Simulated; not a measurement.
DFT, LDA, plane waves, its soft PAW files of 3 December, spin-polarised: Ce3(Al2Si3)2, long cell, atoms displaced (from the phase in space group 164, mp-29113) (Al8Si12Ce6), 26 atoms, spin-polarised from a ferromagnetic start (1 μB on Ce). Basis and mesh were picked for this test and aren't claimed converged.

```yaml
cell: 4.16, 4.16, 35.34 Å; 90, 90, 120°
distance_to_the_nearest_atom: 2.37 to 2.99 Å
task: single point
k mesh: 4×4×1
hamiltonian.xc: lda
kind_of_files: paw
scf.occupations.method: fermi_dirac
scf.occupations.width: 0.05 eV
output.forces: true
magnetization.spin_polarized: true
binding of workers (--pin): off
k-point pools (--kpoint-pools): 1
memory maximum (--max-ram): 8GiB
accuracy: medium (default)
basis.precision: auto (default)
basis.xc_grid: 1 (default)
scf.eigensolver.kind: auto (default)
scf.convergence.dr2_threshold: 1e-07 (default)
scf.lower_state_search: light (default)
k-points after symmetry (for each spin): 10
bands_at_the_start: 125
electrons: 144
plane waves at Γ: 10253
cutoff (eV): 420
FFT grid: 30×30×240
symmetry_operations: 1
```

Settings of this run: scf.mixing.algorithm = auto, scf.mixing.preconditioner = none; 4 threads.

| iteration | dr2 (eV) | Hψ |
|---|---|---|
| 1 | 1.51e2 | 11962 |
| 2 | 1.01e4 | 40788 |
| 3 | 1.92e2 | 40144 |
| 4 | 5.07e4 | 46922 |
| 5 | 2.39e2 | 42388 |
| 6 | 8.20e1 | 25464 |
| 7 | 6.14e1 | 19436 |
| 8 | 1.99e1 | 8609 |
| 9 | 2.51e2 | 9252 |
| 10 | 1.56e1 | 11809 |
| 11 | 1.63e1 | 3556 |
| 12 | 1.28e1 | 3618 |
| 13 | 7.32e-1 | 3798 |
| 14 | 4.63e-1 | 3644 |
| … | … | … |
| 29 | 6.17e-3 | 3116 |
| 30 | 6.87e-3 | 2732 |
| 31 | 1.54e-1 | 5065 |
| 32 | 9.30e-4 | 4402 |
| 33 | 3.71e-2 | 4270 |
| 34 | 3.05e-1 | 5236 |
| 35 | 2.56e-1 | 7557 |
| 36 | 1.46e-1 | 6835 |
| … | … | … |
| 50 | 1.79e-3 | 10918 |
| 51 | 3.57e-4 | 6700 |
| 52 | 1.08e-5 | 5080 |
| 53 | 8.97e-6 | 5600 |
| 54 | 5.75e-6 | 5080 |
| 55 | 9.30e-8 | 5080 |
| 56 | 2.40e-8 | 5080 |
| 57 | 2.49e-8 | 5080 |

It converged after 57 SCF iterations. The residual passes the threshold 2 iterations ahead of the end: the program's stop has further conditions (on the energy's change, on-site and spin residuals, and checks that can put off the close).

Which change of one setting makes this cycle converge in far fewer steps?

Several could match; the one computed here: scf.mixing.preconditioner = kerker_dos (19 SCF iterations) or scf.mixing.preconditioner = auto (default) (22 SCF iterations) or scf.mixing.preconditioner = kerker (22 SCF iterations), all else kept. The other changes of this size gave: scf.mixing.preconditioner = ldos (31); scf.mixing.preconditioner = local_kerker (42); scf.mixing.preconditioner = resta (57); scf.mixing.algorithm = broyden (89). In that run the program took: scf.mixing.algorithm MSR1, scf.eigensolver.kind band_cg, --slots 4. The first change moves the result by: energy under 0.001 meV/atom, forces (largest component) 0.058 meV/Å, magnetization under 0.001 μB/atom, absolute magnetization under 0.001 μB/atom. Counts are of single runs.

Keys are those of the program.
